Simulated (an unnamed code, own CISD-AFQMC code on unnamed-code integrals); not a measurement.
C2H4Si, SMILES `C=C[SiH]` (lower singlet; C–C–Si–H torsion 180°) (charge 0, multiplicity 1). This singlet lies 1.00 eV below the relaxed triplet at the level B3LYP/cc-pVTZ // PBE0-D3(BJ)/def2-TZVP (unnamed code).

Z-matrix (Å, degrees):
```
C
C 1 1.3398
H 2 1.0880 1 123.17
H 1 1.0884 2 118.00 3 0.07
H 2 1.0886 3 116.07 1 -179.96
Si 1 1.8724 4 124.95 2 -179.99
H 6 1.5298 1 96.24 4 -0.10
```
Charge 0, multiplicity 1.

Frozen-core correlation energies in cc-pVDZ at a geometry from PBE0-D3(BJ)/def2-TZVP, on an HF energy of -366.91718 Ha (<S^2> = 0.00, restricted and unstable towards unrestricted orbitals). Wave-function levels are from the unnamed code, the walk from an own CISD-AFQMC code on the unnamed code integrals (time step 0.005/Ha, trial state from CCSD amplitudes, largest double 0.10).

| level | correlation energy (mHa) |
|---|---|
| MP2 | -347.6 |
| CCSD | -391.2 |
| CCSD(T) | -405.3 |
| CCSDT(Q) | -407.4 |

Task: What correlation energy does phaseless AFQMC give, and where does it lie among these levels?

Result: -406.8 ± 0.4 mHa (one standard error). AFQMC minus each level: MP2 -59.3 mHa, CCSD -15.7 mHa, CCSD(T) -1.5 mHa, CCSDT(Q) +0.5 mHa.
